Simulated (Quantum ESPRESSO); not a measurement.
Quantum ESPRESSO 7.5, DFT, PBE, plane waves, PseudoDojo 0.5 standard norm-conserving PBE (local tails restored to the Coulomb form): fcc Al, atoms displaced (Al16), 16 atoms. Basis and mesh were picked for this test and aren't claimed converged.

| Property | Value |
|---|---|
| cell | 4.05, 4.05, 16.20 Å; 90, 90, 90° |
| distance to the nearest atom | 2.55 to 2.78 Å |
| task | scf |
| k mesh | 4×4×1 |
| ecutwfc | 40 Ry |
| ecutrho | 160 Ry |
| occupations | smearing |
| smearing | mv |
| degauss | 0.02 Ry |
| conv_thr | 1.6e-08 Ry |
| tprnfor | true |
| tstress | false |
| k-point pools (-nk) | 4 |
| diagonalization | david (default) |
| k-points computed | 10 |
| bands | 29 |
| electrons | 48 |
| G-vectors of the density | 61415 |
| FFT grid | 32×32×125 |

Settings of this run: mixing_mode = plain, mixing_beta = 0.7, mixing_ndim = 4; 8 ranks.

```tsv
SCF iteration	band solver's avg # of iterations (first pass)	estimated scf accuracy (Ry)
1	3.1	0.18125669
2	6.6	5.97925027
3	6.7	3.60408060
4	3.3	0.32437144
5	4.5	4.79941373
6	3.6	0.02541083
7	4.7	0.02457966
8	2.2	0.01320045
9	8.3	1.23623552
10	6.9	0.00551365
11	5.0	0.04543836
12	2.2	0.00230184
13	3.1	0.00134735
14	3.1	0.00060811
15	2.3	0.00026054
16	4.5	0.00151478
17	3.7	0.00378696
18	2.6	0.00003137
19	3.9	0.00009601
20	2.2	0.00009700
21	5.4	0.00289071
22	4.6	0.00000582
23	5.0	0.00025898
24	3.8	0.00000304
25	2.0	0.00000095
26	1.6	0.00000040
27	1.6	0.00000032
28	2.7	0.00000006
29	3.4	0.00000005
30	3.7	0.00000078
31	2.7	0.00000001
```

It converged after 31 SCF iterations.

Q: Which change of one setting makes this cycle converge in far fewer steps?

A: This is not unique; one that fits is mixing_ndim = 16 (16 SCF iterations) or mixing_ndim = 8 (default) (17 SCF iterations), all else kept. The other changes of this size gave: mixing_ndim = 2 (not converged). With more settings changed, the fewest of all runs of this system: mixing_mode = TF, mixing_beta = 1, mixing_ndim = 8 (default) (11). The first change moves the result by: energy under 0.001 meV/atom, forces (largest component) 0.35 meV/Å. Counts are of single runs.
